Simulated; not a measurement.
## Stack of Hf2NCl2 MXene under Hf2NOS MXene, shifted by two thirds of the diagonal in a perpendicular field

Aim: how the stack of Hf2NCl2 MXene under Hf2NOS MXene, shifted by two thirds of the diagonal screens a field along its normal, and what the field does to its bands. A positive field points along +c.

Method: plane-wave DFT, PBEsol-D3(BJ), built-in PAW.

### 1. The starting structure

The cell holds 10 atoms: 2 Cl, 4 Hf, 2 N, 1 S and 1 O. Its edges and angles: a = 3.217 Å, b = 3.217 Å, c = 60.650 Å, α = 90.0°, β = 90.0°, γ = 120.0°. Regions: layer 1: Hf2NCl2 MXene, 5 atoms (2 Cl, 2 Hf and 1 N); layer 2: Hf2NOS MXene, 5 atoms (1 S, 2 Hf, 1 N and 1 O). Vacuum lies along c.

### 2. Relaxing the slab

The starting cell is a guess, so the in-plane lattice and the atoms are relaxed first, with the slab cut off from its images along the normal.

Contents of input.yaml:

```yaml
crystal:
  lattice:
    - [3.2175, 0.0, 0.0]
    - [-1.60875, 2.7864367367, 0.0]
    - [0.0, 0.0, 60.6495571753]
  atoms:
    - { symbol: Cl, position: [0.3333333333, 0.6666666667, 0.377579014] }
    - { symbol: Hf, position: [0.6666666667, 0.3333333333, 0.4074551726], spin: 1.0 }
    - { symbol: "N", position: [0.0, 0.0, 0.4283875559] }
    - { symbol: Hf, position: [0.3333333333, 0.6666666667, 0.4493199392], spin: 1.0 }
    - { symbol: Cl, position: [0.6666666667, 0.3333333333, 0.4791960978] }
    - { symbol: S, position: [0.0, 0.0, 0.5294850057] }
    - { symbol: Hf, position: [0.3333333333, 0.6666666667, 0.5600653601], spin: 1.0 }
    - { symbol: "N", position: [0.6666666667, 0.3333333333, 0.5809977434] }
    - { symbol: Hf, position: [0.0, 0.0, 0.6019301267], spin: 1.0 }
    - { symbol: O, position: [0.3333333333, 0.6666666667, 0.622420986] }
  periodic: [true, true, false]
magnetization:
  spin_polarized: true
kpoints:
  mp_grid: { grid: [12, 12, 1] }
hamiltonian:
  xc: pbesol
  dispersion: d3bj
scf:
  occupations: { method: fermi_dirac, width: 0.05 }
  convergence: { dr2_threshold: 1.0e-09 }
relax:
  f_tol: 0.004
  max_steps: 90
  cell: {}
output:
  write_potential: true
  write_density: true
  volumetric_format: npy
```

On the command line:

```sh
dft run input.yaml --threads 4 --pin off --max-ram 12288MiB --backend cpu --events-out ev --progress --plain --runs-dir out
```

Numbers of over 12 decimals in the logs are rounded to 6 here.

What it wrote:

```text
Warning: relax.cell: scf.convergence.dr2_threshold = 1e-9 eV is looser than the 1.619431908e-10 eV advised for a relaxation that steers and ends on the stress (1e-10 eV for each atom of the cell: 10, times the square of relax.cell.stress_2d_tol = 0.05 N/m over 24.8 Å (the atoms' height at the walk's start and 5 Å past either face), 2.012e-2 GPa, over a crystal's default 0.05). What an SCF threshold leaves in a stress goes as its square root, and in the free energy as the threshold itself, and one threshold admits the most on a small cell: [figures from the program's tests cut] Set scf.convergence.dr2_threshold to 1.619431908e-10 eV or tighter. [rest of the remark cut]
Engine: dft, x86_64-unknown-linux-gnu
Pseudopotentials: kind: paw
Pseudopotential: Cl, paw, valence charge 7, recommended cutoff 420 eV (normal), Cl.paw
Pseudopotential: Hf, paw, valence charge 26, recommended cutoff 420 eV (normal), Hf.paw
Pseudopotential: N, paw, valence charge 5, recommended cutoff 420 eV (normal), N.paw
Pseudopotential: S, paw, valence charge 6, recommended cutoff 420 eV (normal), S.paw
Pseudopotential: O, paw, valence charge 6, recommended cutoff 420 eV (normal), O.paw
Functional definition: PBEsol
  exchange = pbesol_x
  correlation = pbesol_c
Crystal: 10 atoms, lattice volume = 543.745 Å³
Basis set: ecut = 420 eV, 10799 PW (Γ), exchange–correlation on 48×48×864 points (8 copies of the dense FFT grid, shifted against one another)
Bands: 87, of which v1, the nominal top of the filled ones, is band 70 counted from 1 (69 counted from 0)
Symmetry: 6 space group operations
Space group: P3m1 (ITA 156), of the structure as read, at distance tolerance 8.2e-5 Å
Magnetic group: BNS 156.49 (UNI 1279), of the structure as read, at distance tolerance 8.2e-5 Å
k-points: 19 of 144 (time reversal used)
Non-local potential: Cl, projectors of the file, l = 0: 2, l = 1: 2, l = 2: 2
Non-local potential: Hf, projectors of the file, l = 0: 3, l = 1: 2, l = 2: 2, l = 3: 3
Non-local potential: N, projectors of the file, l = 0: 2, l = 1: 2, l = 2: 1
Non-local potential: S, projectors of the file, l = 0: 2, l = 1: 2, l = 2: 2
Non-local potential: O, projectors of the file, l = 0: 2, l = 1: 2, l = 2: 1
PAW form: soft (Blöchl's): semilocal exchange-correlation on the pseudo side does not see the compensation charge
PAW frozen core: Cl, regenerated for the run's functional, and the local potential with it (the file was generated under x = pbe(κ = 0.804, μ = 0.219515), c = pbe(β = 0.066725))
PAW frozen core: Hf, regenerated for the run's functional, and the local potential with it (the file was generated under x = pbe(κ = 0.804, μ = 0.219515), c = pbe(β = 0.066725))
PAW frozen core: N, regenerated for the run's functional, and the local potential with it (the file was generated under x = pbe(κ = 0.804, μ = 0.219515), c = pbe(β = 0.066725))
PAW frozen core: S, regenerated for the run's functional, and the local potential with it (the file was generated under x = pbe(κ = 0.804, μ = 0.219515), c = pbe(β = 0.066725))
PAW frozen core: O, regenerated for the run's functional, and the local potential with it (the file was generated under x = pbe(κ = 0.804, μ = 0.219515), c = pbe(β = 0.066725))
PAW one-centre angular grid: Cl, 110 points (default); XC on 64 Gauss nodes
PAW one-centre angular grid: Hf, 590 points (default); XC on 64 Gauss nodes
PAW one-centre angular grid: N, 110 points (default); XC on 64 Gauss nodes
PAW one-centre angular grid: S, 110 points (default); XC on 64 Gauss nodes
PAW one-centre angular grid: O, 110 points (default); XC on 64 Gauss nodes
Starting moments: Σ|m| = 4 μB on 4 of 10 sites
Initial wavefunctions: pseudopotential atomic-orbital guess
Functional: x = pbesol(κ = 0.804, μ = 0.123457), c = pbesol(β = 0.046)
SCF iter   1: F=—  HF=-66740.730100 eV  |F-HF|=—  |Δ(HF+E_count)|=         —  Δρ=2.90e-2 (↑2.90e-2 ↓2.81e-2)  dr2=6.49e1  dr2_m=3.28e-1  M=0.701 μB ∫|m|=1.232 μB  β_m=0.30  ethr=3.10e-3  ⟨swp⟩=11.1  Hψ=19950  notcnv=0  defer=55
Mixer restart at iter 1: flushing history
preconditioner: auto → LDOS  [metal: Δε(μ)=0.029 eV  Ē_g=17.053 eV  σ=0.050 eV  W_gap=0.14  n_scr=42 (ndim 8)  ℏωp=18.3 eV  f_vac=0.707  D(μ)=2.10/eV (n_scr^D=16)]
spin=Collinear: LDOS preconditioning applied to the charge; magnetization (m = ρ↑ − ρ↓) channel mixes plain (no charge-response kernel on spin).
SCF iter   2: F=—  HF=-66735.231690 eV  |F-HF|=—  |Δ(HF+E_count)|=    5.50e0  Δρ=1.30e-2 (↑1.30e-2 ↓1.14e-2)  dr2=2.13e1  dr2_m=1.75e-1  M=0.614 μB ∫|m|=1.066 μB  β_m=0.40  ethr=3.10e-3  ⟨swp⟩=4.0  Hψ=8335  notcnv=0  defer=327
SCF iter   3: F=—  HF=-66734.290740 eV  |F-HF|=—  |Δ(HF+E_count)|=   9.41e-1  Δρ=5.47e-3 (↑5.47e-3 ↓5.07e-3)  dr2=3.17e-1  dr2_m=4.32e-2  M=0.427 μB ∫|m|=0.691 μB  β_m=0.49  ethr=3.10e-3  ⟨swp⟩=4.1  Hψ=5609  notcnv=0  defer=325
SCF iter   4: F=—  HF=-66734.416839 eV  |F-HF|=—  |Δ(HF+E_count)|=   1.26e-1  Δρ=3.00e-3 (↑3.00e-3 ↓2.65e-3)  dr2=1.58e-1  dr2_m=1.52e-2  M=0.318 μB ∫|m|=0.496 μB  β_m=0.66  ethr=2.26e-4  ⟨swp⟩=3.4  Hψ=7659  notcnv=0  defer=326
SCF iter   5: F=—  HF=-66734.480828 eV  |F-HF|=—  |Δ(HF+E_count)|=         —  Δρ=1.45e-3 (↑1.45e-3 ↓1.05e-3)  dr2=2.08e-2  dr2_m=4.78e-3  M=0.098 μB ∫|m|=0.181 μB  β_m=0.66  ethr=1.13e-4  ⟨swp⟩=3.0  Hψ=7358  notcnv=0  defer=326
SCF iter   6: F=—  HF=-66734.480377 eV  |F-HF|=—  |Δ(HF+E_count)|=   4.52e-4  Δρ=5.44e-4 (↑3.98e-4 ↓5.44e-4)  dr2=1.61e-2  dr2_m=8.33e-4  M=0.044 μB ∫|m|=0.084 μB  β_m=0.64  ethr=1.48e-5  ⟨swp⟩=3.2  Hψ=7654  notcnv=0  defer=326
SCF iter   7: F=—  HF=-66734.480599 eV  |F-HF|=—  |Δ(HF+E_count)|=   2.23e-4  Δρ=3.05e-4 (↑3.05e-4 ↓2.72e-4)  dr2=7.11e-4  dr2_m=3.23e-4  M=0.028 μB ∫|m|=0.054 μB  β_m=0.67  ethr=1.15e-5  ⟨swp⟩=2.9  Hψ=6004  notcnv=0  defer=324
SCF iter   8: F=—  HF=-66734.480896 eV  |F-HF|=—  |Δ(HF+E_count)|=   2.97e-4  Δρ=1.05e-4 (↑9.90e-5 ↓1.05e-4)  dr2=6.16e-5  dr2_m=4.57e-5  M=0.010 μB ∫|m|=0.019 μB  β_m=0.69  ethr=5.08e-7  ⟨swp⟩=3.6  Hψ=8530  notcnv=0  defer=324
SCF iter   9: F=—  HF=-66734.480951 eV  |F-HF|=—  |Δ(HF+E_count)|=   5.48e-5  Δρ=4.14e-5 (↑3.43e-5 ↓4.14e-5)  dr2=6.15e-5  dr2_m=2.74e-6  M=0.002 μB ∫|m|=0.004 μB  β_m=0.63  ethr=4.40e-8  ⟨swp⟩=3.4  Hψ=8123  notcnv=0  defer=320
SCF iter  10: F=—  HF=-66734.480952 eV  |F-HF|=—  |Δ(HF+E_count)|=   5.07e-7  Δρ=1.41e-5 (↑1.25e-5 ↓1.41e-5)  dr2=9.23e-6  dr2_m=5.38e-7  M=0.001 μB ∫|m|=0.001 μB  β_m=0.68  ethr=4.40e-8  ⟨swp⟩=2.7  Hψ=5375  notcnv=0  defer=320
[...]
SCF iter   4: F=—  HF=-66735.629390 eV  |F-HF|=—  |Δ(HF+E_count)|=   3.58e-5  Δρ=5.50e-7 (↑5.50e-7 ↓5.50e-7)  dr2=3.66e-9  dr2_m=4.12e-14  M=-0.000 μB ∫|m|=0.000 μB  β_m=0.57  ethr=9.87e-12  ⟨swp⟩=4.4  Hψ=9288  notcnv=0
iter 5 met the thresholds in force, and the SCF goes on: an eigenvalue changes by 13.06 meV, over its tolerance of 0.06 meV (output.eigenvalues, Limitations)
SCF iter   5: F=-66735.629397 eV  HF=-66735.629396 eV  |F-HF|=9.79e-7  |Δ(HF+E_count)|=   5.78e-6  Δρ=1.38e-7 (↑1.38e-7 ↓1.38e-7)  dr2=2.78e-10  dr2_m=1.02e-14  M=-0.000 μB ∫|m|=0.000 μB  β_m=0.55  ethr=1.00e-12  ⟨swp⟩=20.7  Hψ=39129  notcnv=0
iter 6 met the thresholds in force, and the SCF goes on: an eigenvalue changes by 3.82 meV, over its tolerance of 0.05 meV (output.eigenvalues, Limitations)
SCF iter   6: F=-66735.629397 eV  HF=-66735.629397 eV  |F-HF|=1.53e-8  |Δ(HF+E_count)|=   9.64e-7  Δρ=2.16e-8 (↑2.16e-8 ↓2.16e-8)  dr2=6.95e-11  dr2_m=2.70e-15  M=-0.000 μB ∫|m|=0.000 μB  β_m=1.00  ethr=1.00e-12  ⟨swp⟩=13.0  Hψ=26903  notcnv=0
Mixer restart at iter 6: flushing history
SCF iter   7: F=-66735.629396 eV  HF=-66735.629397 eV  |F-HF|=1.80e-7  |Δ(HF+E_count)|=   1.78e-8  Δρ=2.94e-7 (↑2.94e-7 ↓2.94e-7)  dr2=1.80e-7  dr2_m=5.07e-16  M=-0.000 μB ∫|m|=0.000 μB  β_m=1.00  ethr=1.00e-12  ⟨swp⟩=2.1  Hψ=3962  notcnv=0  κ⁻¹=1.0e0(r=1)
SCF iter   8: F=-66735.629397 eV  HF=-66735.629397 eV  |F-HF|=7.35e-9  |Δ(HF+E_count)|=   2.87e-9  Δρ=8.32e-8 (↑8.32e-8 ↓8.31e-8)  dr2=7.08e-9  dr2_m=4.95e-16  M=-0.000 μB ∫|m|=0.000 μB  β_m=1.00  ethr=1.00e-12  ⟨swp⟩=2.2  Hψ=3817  notcnv=0  κ⁻¹=3.2e-3(r=2)
SCF iter   9: F=-66735.629397 eV  HF=-66735.629397 eV  |F-HF|=1.64e-9  |Δ(HF+E_count)|=  1.89e-10  Δρ=2.70e-8 (↑2.67e-8 ↓2.70e-8)  dr2=5.75e-10  dr2_m=3.96e-16  M=-0.000 μB ∫|m|=0.000 μB  ethr=1.00e-12  ⟨swp⟩=10.6  Hψ=25154  notcnv=0
the starting moments were not kept: the SCF closed with an absolute magnetisation of 7.3e-8 μB, where they sum to 4 μB in size (4 sites). That is at most 0.1 of that sum. Measured as dr2_m measures the in/out step, that magnetisation stands 3.5e-16 eV from none, at or under the dr2_threshold of 1.0e-9 eV: it is no larger than a step whose dr2_m would equal this threshold.
SCF 17 converged in 9 iterations: F = -66735.629397 eV  dr2 = 5.75e-10
relax step  17: F+E_penalty+E_count = -66735.62939667 eV  Δ(F+E_penalty+E_count) = -9.924e-4 eV  max|allowed force component| = 3.142e-3 eV/Å  Δτ_max = 0.0000 Å  P = -0.005 N/m  Ω = 564.217 Å³  fix = [c, alpha, beta]  reactions: c -0.000 N/m  stress off target by 4.59e-3 N/m on what of the cell is left free  SCF on the basis re-selected at this cell (its energy is not comparable with the rows above)  (9 SCF iters)
basis re-selected at this cell: Δ(F+E_penalty+E_count) = -9.924e-4 eV, ΔP = +0.009 N/m vs the last step (what re-selecting the basis moved, of the pressure what is left beyond the Pulay correction that the steps carried, after the strain that the cell walked since its last selection, with what the two solves' SCF thresholds leave and, on support functions, any second-order correction that the steps lacked; it is no m [...]
WARN: The output density's exchange-correlation potential varies sharply where the density is thin. Do not read a vacuum level from v_tot or v_xc, or from such a field of the output density. On a cell that repeats whose density bears no net charge and no dipole along the vacuum's axis use v_es (v_loc + v_h of the components); under efield.dipole_correction with no amplitude use v_es + v_field, which holds any externa [...]
SCF converged after 9 iterations
an eigenvalue changed by more than its tolerance at an iteration that met the thresholds in force, so the SCF went on 2 times, its first undamped step at iteration 6: the last check found none over its tolerance
Magnetization: -0.0000 μB (70.0000 up, 70.0000 down)
Absolute magnetization: 0.0000 μB (∫|ρ↑−ρ↓|, with the PAW one-centre terms)
Spin contamination: 0.0000 ħ² per cell (⟨S²⟩ above its minimum at these occupations)
Per-site moments (μB) at R_I (Å): [(-9.169233686318654e-10, 1.068850), (-1.0741033207217408e-8, 0.910863), (5.931691361972486e-9, 0.910863), (-8.790644019081045e-9, 0.911614), (-1.0334301054228832e-9, 1.057252), (-1.839835629109433e-10, 1.017857), (2.2672026887361263e-10, 0.951410), (-5.515618123718387e-10, 0.938405), (1.944604796579909e-10, 0.871517), (-2.3659106719194507e-10, 0.871517)]
Free energy (F): -66735.629397 eV
Harris-Foulkes:  -66735.629397 eV  (|F-HF|=1.64e-9)
Internal energy: -66735.594883 eV  (E = F + TS)
E sigma→0 (E₀):  -66735.612140 eV
Entropy (-TS):   -0.034514 eV (-3.451 meV/atom)
Fermi energy:    -3.918055 eV
--- Per-component energies (eV) ---
  E_band       = -2917.060300
  E_kinetic    = 2572.436597
  E_local      = -1933376.845883  (includes V_loc(G=0)·N_el)
  E_nonlocal   = -4726.410698
  E_hartree    = 964326.764215
  E_xc         = -1697.110330
  E_vxc        = -1648.547626  (∫ρ·V_xc dr)
  E_paw        = -29493.026748  (= ΣΔE_a)
  E_vpaw       = 5608.782143  (= ΣTr[D̂ρ^β])
  E_aug_tail   = 0.002813  (compensation charges beyond the density's cutoff)
  E_ewald      = 935656.031955
  E_disp       = -2.751470  (pairwise vdW)
  E_core_change = 5.314665  (= ΣΔE_core)
  E_smearing   = -0.034514  (= −TS)
  E_closure    = -0.000000  (closes the sum)
  Σ components = -66735.629397   (vs F -66735.629397, Δ=0.00e0)
--- Forces (eV/Å), atoms counted from 1 ---
  atom   1  Cl     0.00000000    -0.00000000     0.00003231
  atom   2  Hf     0.00000000     0.00000000    -0.00249231
  atom   3  N     -0.00000000    -0.00000000     0.00035499
  atom   4  Hf     0.00000000    -0.00000000     0.00314289
  atom   5  Cl    -0.00000000    -0.00000000    -0.00110470
  atom   6  S      0.00000000    -0.00000000    -0.00044046
  atom   7  Hf     0.00000000     0.00000000     0.00112553
  atom   8  N      0.00000000     0.00000000     0.00118822
  atom   9  Hf    -0.00000000     0.00000000     0.00004889
  atom  10  O      0.00000000     0.00000000    -0.00184804
  max |Σ_I F_I| component: 7.31e-6 eV/Å
--- 2D stress c σ (N/m, compression-positive) ---
       -0.004585      -0.000000       0.000000
       -0.000000      -0.004585       0.000000
        0.000000       0.000000      -0.000000
  P = ½ c Tr σ = -0.0046 N/m
--- Band table (eV; the first three rows and the last of 38) ---
  k-point 0 ↑: bands = [... 66 lower, -5.0842, -5.0842, -4.5268, -4.5268, -3.8948, -3.2794, -3.2794, -3.2300, ... 13 higher]
  k-point 1 ↑: bands = [... 66 lower, -5.5340, -5.2646, -4.8553, -4.3458, -3.8442, -3.4966, -2.9964, -2.9332, ... 13 higher]
  k-point 2 ↑: bands = [... 66 lower, -6.0759, -5.5481, -5.5074, -3.9979, -3.8558, -3.6883, -2.6484, -2.4555, ... 13 higher]
  k-point 18 ↓: bands = [... 66 lower, -7.6219, -7.2336, -4.0302, -3.9651, -3.9245, -2.7264, -2.3807, -1.7550, ... 13 higher]
  the weakly bound empty levels are not read free of the cell's end (no_gap_told)
--- Relaxed structure (15 steps of the walk, 14 accepted, 2 SCFs on fresh bases) ---
  F+E_penalty+E_count = -66735.62939667 eV   max|allowed force component| = 3.142e-3 eV/Å   (the final SCF, on the basis selected at the relaxed cell)
  cell:  # Å, volume = 564.2174 Å³
    - [3.277510, 0, 0]
    - [-1.638755, 2.838407, 0]
    - [0, 0, 60.6495571753]
  atoms:
    - { symbol: Cl, position: [0.333333, 0.666667, 0.387255] }
    - { symbol: Hf, position: [0.666667, 0.333333, 0.416442] }
    - { symbol: N, position: [-3.176949224543839e-18, -2.775557561562893e-17, 0.435207] }
    - { symbol: Hf, position: [0.333333, 0.666667, 0.454030] }
    - { symbol: Cl, position: [0.666667, 0.333333, 0.482533] }
    - { symbol: S, position: [-2.938533229469781e-17, -2.7755575615628944e-17, 0.526912] }
    - { symbol: Hf, position: [0.333333, 0.666667, 0.553023] }
    - { symbol: N, position: [0.666667, 0.333333, 0.574767] }
    - { symbol: Hf, position: [-3.990322993223939e-17, -2.7755575615628858e-17, 0.595587] }
    - { symbol: O, position: [0.333333, 0.666667, 0.611082] }
```

Elapsed: 6 min, on 4 threads of AMD EPYC 9R45 (Zen 5), shared host; peak memory 2.3 GiB.

Step by step:

```tsv
step	energy less that of the first step (eV)	largest force component (eV/Å)	volume (Å³)
1	0.0000	3.7967	543.75
2	-0.9047	1.4280	544.75
3	-0.9919	0.9352	565.67
4	-1.1016	0.1711	559.31
5	-1.1345	0.1929	558.62
6	-1.1378	0.0691	560.33
7	-1.1384	0.0104	560.97
8	-1.1382	0.0267	561.39
9	-1.1382	0.0060	561.56
10	-1.1382	0.0040	561.68
11	-1.1381	0.0032	561.87
12*	-1.1482	0.0042	561.87
13	-1.1477	0.0083	563.60
14	-1.1468	0.0457	565.07
15	-1.1476	0.0046	563.86
16	-1.1475	0.0033	564.22
17*	-1.1484	0.0031	564.22
```

Relaxation steps marked * repeat the geometry before them on a plane-wave basis chosen anew for their cell, so energy and pressure can jump there. Relaxation step 14 was tried and not accepted.

Forces are held to the 6 operations that the run works with; a distortion that breaks them can't arise in this run.

```tsv
cell as run	before	after	change
a (Å)	3.217	3.278	+1.9 %
b (Å)	3.217	3.278	+1.9 %
```

The atoms that moved most (Å, along periodic axes as changes of fractional coordinates times the final cell, across vacuum about the mean position):

```tsv
atom	dx	dy	dz	length
O10	0.000	0.000	-0.688	0.688
Cl1	0.000	0.000	0.587	0.587
Hf2	0.000	0.000	0.545	0.545
Hf7	0.000	0.000	-0.427	0.427
N3	0.000	0.000	0.414	0.414
Hf9	0.000	0.000	-0.385	0.385
N8	0.000	0.000	-0.378	0.378
Hf4	0.000	0.000	0.286	0.286
```

This step gave:

| Item | Value |
| --- | --- |
| energy at zero smearing | -66735.6121 eV |

The lattice constant a goes from 3.217 to 3.278 Å.

(Part 1 of 3 ends here.)

[Logs are printed without paths, hosts, clocks, repeated set-up lines and the standing remarks that a program may print on its own settings, such as how far it seeks lower states.]

[Hosts, paths, dates, database ids (printed as entryN), source tags and the programs' standing remarks are cut or masked in the printed files.]

[Maps of the electrostatic potential energy from the program leave out the sawtooth potential of an applied field or a dipole correction, so their vacuum need not be flat; planar profiles and work functions include it.]
